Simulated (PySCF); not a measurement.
Gas-phase reaction: TiCl4.H2O ⇌ TiOCl2 + Cl2 + H2

Method: PySCF energies plus ideal-gas RRHO corrections (1 bar). † marks an energy on the PBE0/def2-TZVP geometry and frequencies; other levels use their own. All species are closed-shell singlets. Adducts (TiCl4.H2O) have no counterpoise correction, and HF, PBE, BLYP, B3LYP and PBE0 lack dispersion. TiCl4.H2O: computed as isolated molecules; such fragments, hydroxides, amides, oligomers or adducts are transient or little studied in the gas.

PBE0/def2-TZVP gives ΔH°(298 K) = 438 kJ.

Task: What do BLYP/def2-TZVP†, ωB97X-V/def2-TZVP†, PBE/def2-TZVP† give?

Result: BLYP/def2-TZVP†: 384 kJ; ωB97X-V/def2-TZVP†: 428 kJ; PBE/def2-TZVP†: 416 kJ. For scale, ΔH°(298 K) is 438 kJ at this level, 440 kJ at ωB97M-V/def2-TZVP†, and runs from 384 to 573 kJ over the 18 levels computed († marks an energy on the PBE0/def2-TZVP geometry).
